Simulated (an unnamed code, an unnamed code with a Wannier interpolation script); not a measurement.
**Settings in Wannier-interpolated G0W0: TeMoO (2H monolayer (Janus))**

Aim: vary the Wannier model and the GW settings for TeMoO (2H monolayer (Janus)) and see what the interpolated bands lose.

Method: maximally localised Wannier functions, PBEsol, plane waves, PAW, in the unnamed code.

This is a report of a sequence of runs, with most program output left out.

## (1) The structure

The cell holds 3 atoms: 1 Mo, 1 O and 1 Te. Cell: a = 3.150 Å, b = 3.150 Å, c = 29.200 Å, α = 90.0°, β = 90.0°, γ = 120.0°. Vacuum lies along c.

The structure was relaxed with PBEsol. The structure was generated from a model, not taken from a measurement. The runs that relaxed it are not among those shown. Spin-orbit coupling is left out unless a step names it. The default PAW set here is soft_2. Its files were made with PBE. The Coulomb interaction is cut off across the vacuum.

## (2) Wannier model on 24×24×1

Localised functions give a small Hamiltonian that interpolates between mesh points at no cost.

Input file input.yaml:

```yaml
crystal:
  lattice:
    - [3.1503785292, 0.0, 0.0]
    - [-1.5751892646, 2.7283078378, 0.0]
    - [0.0, 0.0, 29.2]
  atoms:
    - { symbol: Mo, position: [0.3333333333, 0.6666666667, 0.5158333136] }
    - { symbol: O, position: [0.6666666667, 0.3333333333, 0.5513428105] }
    - { symbol: Te, position: [0.6666666667, 0.3333333333, 0.4486571895] }
  periodic: [true, true, false]
kpoints:
  mp_grid: { grid: [12, 12, 1] }
hamiltonian:
  xc: pbesol
scf:
  occupations: { method: fixed }
  n_extra_bands: 123
output:
  wannier:
    kmesh: [24, 24, 1]
    projections:
      - { species: Mo, l: d, shell: 4 }
      - { species: O, l: p, shell: 2 }
      - { species: Te, l: p, shell: 5 }
    minimise: true
    write_hr: true
    seedname: w
    conv_tol: 1.0e-07
    max_iter: 4000
    disentanglement:
      window: [-12.58, 0.88]
      frozen_window: [-12.58, -2.12]
      conv_tol: 1.0e-08
```

Run with:

```sh
> dft run input.yaml --threads 8 --pin off --max-ram 18432MiB --backend cpu --events-out ev --progress --plain --runs-dir out
```

Wall time 2.4 min (8 threads of Arm Neoverse N1, shared host); peak memory 7.2 GiB; 18 min of CPU time.

Numbers from this step:

```yaml
gauge_invariant_spread: 19.31 Å²
diagonal_spread: 0.06067 Å²
off_diagonal_spread: 1.314 Å²
total_spread: 20.69 Å²
least_projectability: 0.4826
localisation_steps: 59
disentanglement_steps: 78
r_m_s_interpolation_error: 3.56e-4 eV
r_m_s_error_near_the_gap: 4.88e-4 eV
```

Near the gap the model misses directly solved bands by 0.5 meV r.m.s. and by 3 meV at most in the window tested. This tests the starting bands, not the corrections carried with them.

## (3) Wannier model on 12×12×1

input.yaml, as its differences from that of step 2:

```diff
@@ -19,3 +19,3 @@
   wannier:
-    kmesh: [24, 24, 1]
+    kmesh: [12, 12, 1]
     projections:
```

Elapsed: 60 s, on 8 threads; peak memory 2.1 GiB.

This step gave:

```
gauge-invariant spread     : 18.63 Å²
diagonal spread            : 0.07067 Å²
off-diagonal spread        : 1.335 Å²
total spread               : 20.03 Å²
least projectability       : 0.4828
localisation steps         : 51
disentanglement steps      : 34
r.m.s. interpolation error : 0.001748 eV
r.m.s. error near the gap  : 0.002145 eV
```

Near the gap the model misses directly solved bands by 2.1 meV r.m.s. and by 11 meV at most in the window tested. This tests the starting bands, not the corrections carried with them.

Frozen up to 2.55 eV; above it the model need not follow the bands. Electronic bands along the path, in eV, zero at the valence-band top; v1 is the highest filled band, c1 the lowest empty one:

```tsv
point	v4	v3	v2	v1	c1	c2	c3	c4
Γ	-4.49	-1.40	-1.40	0.00	1.86	1.86	3.87	3.87
halfway	-3.91	-3.43	-1.70	-0.98	0.74	1.82	2.25	3.24
M	-4.78	-3.16	-1.52	-1.15	0.37	1.44	2.27	3.28
halfway	-4.65	-3.46	-3.00	-1.04	0.30	1.38	2.47	2.59
K	-4.87	-4.44	-2.86	-1.50	0.25	1.25	2.59	3.05
halfway	-3.80	-3.42	-2.60	-0.94	0.64	1.46	2.16	2.82
Γ	-4.49	-1.40	-1.40	0.00	1.86	1.86	3.87	3.87
```

The same for Kohn-Sham, solved directly:

```tsv
point	v4	v3	v2	v1	c1	c2	c3	c4
Γ	-4.49	-1.40	-1.40	0.00	1.86	1.86	2.56	3.73
M	-4.78	-3.16	-1.52	-1.15	0.37	1.44	2.27	3.28
K	-4.87	-4.44	-2.86	-1.50	0.25	1.25	2.59	3.05
Γ	-4.49	-1.40	-1.40	0.00	1.86	1.86	2.56	3.73
```

## (4) A faulty Wannier input

input.yaml, as its differences from that of step 3:

```diff
@@ -31,3 +31,3 @@
       window: [-12.58, 0.88]
-      frozen_window: [-12.58, -2.12]
+      frozen_window: [-12.58, 0.38]
       conv_tol: 1.0e-08
```

Wall time 58 s (8 threads); peak memory 2.1 GiB.

The run ended with an error after its SCF cycle had converged; no result of it is taken.

The program's message: “Error: <dir> frozen window holds 14 > num_wann = 11 bands at ik = 0 (ik counts from 0, the k-points of the .win, .mmn and .eig files from 1)”

The fault put into this input: a frozen window with more states than functions.

## (5) G0W0: 12×12×1 mesh, 407 empty bands, screening to 80 eV

G0W0 replaces the xc potential by the self-energy, built once from these orbitals. Only a window of levels is corrected, while the sums run over the empty bands that the input names.

This step: G0W0 on PBEsol, plane waves, PAW.

input.yaml, the sections that differ from step 4:

```yaml
scf:
  occupations: { method: fixed }
gw:
  n_empty_bands: 407
  ecut_chi: 80.0
  qp_bands: [v7, c4]
  screening: { model: contour_deformation }
# crystal, kpoints, hamiltonian: as in step 4
# output: removed
```

Elapsed: 60 min, on 8 threads; peak memory 5.9 GiB.

The G0W0 gap on the mesh is 0.817 eV.

## (6) G0W0: 6×6×1 mesh, 407 empty bands, screening to 80 eV

input.yaml, as its differences from that of step 5:

```diff
@@ -11,3 +11,3 @@
 kpoints:
-  mp_grid: { grid: [12, 12, 1] }
+  mp_grid: { grid: [6, 6, 1] }
 hamiltonian:
```

Elapsed: 4.3 min, on 8 threads; peak memory 5.3 GiB; 32 min of CPU time.

The G0W0 gap on the mesh is 0.832 eV.

## (7) G0W0: 12×12×1 mesh, 189 empty bands, screening to 48 eV, plasmon pole

input.yaml, the sections that differ from step 6:

```yaml
kpoints:
  mp_grid: { grid: [12, 12, 1] }
gw:
  n_empty_bands: 189
  ecut_chi: 48
  qp_bands: [v7, c4]
  screening: { model: godby_needs }
# crystal, hamiltonian, scf: as in step 6
```

Elapsed: 9.5 min, on 8 threads; peak memory 2.5 GiB.

The G0W0 gap on the mesh is 0.980 eV.

## (8) Interpolated results

Times are wall times on 8 threads of Arm Neoverse N1, shared host, good to a factor of about two.

```tsv
GW mesh	empty bands	cutoff (eV)	frequency	gap on mesh (eV)	gap over zone (eV)	direct gap (eV)	valence width (eV)	GW time
12×12×1	407	80	contour deformation	0.817	0.817	1.804	8.200	60 min
6×6×1	407	80	contour deformation	0.832	0.830	1.764	8.199	4.3 min
12×12×1	189	48	plasmon pole	0.980	0.981	1.920	8.438	9.5 min
```

## (9) Summary of results

| Property | Result |
| --- | --- |
| 12×12×1 mesh, 407 empty bands, screening to 80 eV | 0.82 eV |
| 6×6×1 mesh, 407 empty bands, screening to 80 eV | 0.83 eV |
| 12×12×1 mesh, 189 empty bands, screening to 48 eV, plasmon pole | 0.98 eV |

**Reading.** The largest change, +0.16 eV in the gap over the zone, comes with 12×12×1 mesh, 189 empty bands, screening to 48 eV, plasmon pole. The first run is a reference, not a converged one, and where a row moves several settings no single cause can be named. Rows on another GW mesh add that mesh's corrections to the bands of the one model. Coarser Wannier mesh (12×12×1): the miss near the gap goes from under 1 (the model on 24×24×1) to 2 meV and the total spread from 20.7 to 20.0 Å². With 6×6×1 mesh, 407 empty bands, screening to 80 eV the gap over the zone moves by +0.01 eV and that on the mesh by +0.01 eV. With 12×12×1 mesh, 189 empty bands, screening to 48 eV, plasmon pole the gap over the zone moves by +0.16 eV and that on the mesh by +0.16 eV. Gaps over the zone and on the mesh differ where an edge lies off the mesh, or where a GW run starts from another density: the starting gap over the zone is 0.249 eV, on the GW meshes it is 0.249 eV and 0.251 eV. The many-body steps are scalar-relativistic: spin-orbit coupling is not in them.

[Paths, hosts, dates, memory and timing lines, banners, echoed tables and standing remarks are left out of the program output.]

[Logs are printed without paths, hosts, clocks, repeated set-up lines and the standing remarks that a program may print on its own settings, such as how far it seeks lower states.]

[Runs of the session that timed out or met a known fault of the program may be left out.]

[Hosts, paths, dates, database ids (printed as entryN), source tags and the programs' standing remarks are cut or masked in the printed files.]
